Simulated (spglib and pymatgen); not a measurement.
Total pair distribution g(r) of the ideal crystal, all pairs weighted alike, broadened by a Gaussian of σ = 0.08 Å:

```tsv
r (Å)	g(r)
2.1	0.00
2.2	0.08
2.3	1.09
2.4	3.52
2.5	3.97
2.6	1.81
2.7	0.23
2.8	0.01
2.9	0.00
3.0	0.06
3.1	1.09
3.2	4.48
3.3	3.95
3.4	0.74
3.5	0.03
3.6	0.00
3.7	0.00
3.8	0.11
3.9	0.90
4.0	2.15
4.1	2.03
4.2	0.71
4.3	0.08
4.4	0.15
4.5	1.02
4.6	1.47
4.7	0.45
4.8	0.03
4.9	0.09
5.0	0.47
5.1	1.67
5.2	2.87
5.3	1.54
5.4	0.25
5.5	0.47
5.6	1.48
5.7	0.98
5.8	0.22
5.9	0.68
6.0	1.63
```

Question: Pick the candidate that matches the pair distribution.
A. WSeS, P3m1 (No. 156), a = b = 3.2537 Å, c = 36.8524 Å, α = β = 90.00°, γ = 120.00°
B. WSeS, P3m1 (No. 156), a = b = 3.2478 Å, c = 22.7734 Å, α = β = 90.00°, γ = 120.00°
C. WSeS, P3m1 (No. 156), a = b = 3.2534 Å, c = 36.9301 Å, α = β = 90.00°, γ = 120.00°
D. WSeS, P-3m1 (No. 164), a = b = 3.2481 Å, c = 13.4588 Å, α = β = 90.00°, γ = 120.00°

Answer: D, WSeS, P-3m1 (No. 164), a = b = 3.2481 Å, c = 13.4588 Å, α = β = 90.00°, γ = 120.00°

Other candidates: WSeS, DFT-relaxed, Materials Project mp-1023929; WSeS, DFT-relaxed, Materials Project mp-1028488; WSeS, DFT-relaxed, Materials Project mp-1028764.

Coordinates from mp-1216174 of the Materials Project (computed, not measured). By spglib and pymatgen, symprec 0.01 Å.
